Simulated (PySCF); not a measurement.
Gas-phase reaction: 3 AlH3 + 6 C2H3 (vinyl) → 3 AlH(CH3)2 + 2 C3H3 (propargyl)

Computed with PySCF and rigid-rotor harmonic-oscillator thermochemistry at 1 bar. † marks an energy on the PBE0/def2-TZVP geometry and frequencies; other levels use their own. Open shells (unrestricted): C2H3 (vinyl) (multiplicity 2), C3H3 (propargyl) (multiplicity 2); the rest are closed-shell singlets. B3LYP is the form with VWN-RPA correlation. AlH3, AlH(CH3)2: computed as isolated molecules; such fragments, hydroxides, amides, oligomers or adducts are transient or little studied in the gas.

```tsv
level	ΔH°(298 K), kJ
B3LYP/def2-TZVP†	…
BLYP/def2-TZVP†	…
M06-2X/def2-TZVP†	-1495
PBE/def2-SVP	-1465
r2SCAN/def2-TZVP†	-1434
```

Problem. Some entries are withheld; supply them.

Solution. 
- B3LYP/def2-TZVP†, ΔH°(298 K), kJ: -1381
- BLYP/def2-TZVP†, ΔH°(298 K), kJ: -1340
